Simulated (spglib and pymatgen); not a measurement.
An unreduced description of a crystal follows.

```
CsGa(SO4)2
1.0
    2.46335     4.26666    -8.83042
   -4.92671     0.00000     0.00000
   -4.92671     0.00000     8.83042
Cs Ga O S
1 1 8 2
Cartesian
 -5.60155   3.82178  -0.09201
 -0.67484   3.82178  -4.50722
 -6.02872   2.32627   3.05638
 -8.49207   1.05062   5.59001
 -4.09282   3.44396  -3.24041
 -3.13817   2.39957  -1.28792
 -4.21975   0.67281   3.05638
 -1.75640   2.70408  -3.24041
 -5.60152   0.97732   1.10389
 -4.09282   4.19959  -5.77404
 -5.60152   0.97732   2.56321
 -3.13817   2.39957  -2.74723
```

Task: What is the symmetry of this crystal? Give space group, standard cell and sites.

Result: Trigonal, point group 32, Pearson symbol hP12; the primitive cell holds 12 atoms. Sites, in one of the equivalent choices of origin:

Space group P321 (No. 150); a = b = 4.9267 Å, c = 8.8304 Å, α = β = 90.00°, γ = 120.00°

```
atom  site  symmetry       x       y       z
----  ----  --------  ------  ------  ------
Cs      1b       32.  0.0000  0.0000  0.5000
Ga      1a       32.  0.0000  0.0000  0.0000
S       2d       3..  0.3333  0.6667  0.1993
O       6g         1  0.0886  0.3505  0.1435
O       2d       3..  0.3333  0.6667  0.3646
```

The structure is the DFT-relaxed one (GGA, GGA+U or r2SCAN) of Materials Project entry mp-1213179. Analysis: spglib and pymatgen, 0.01 Å.
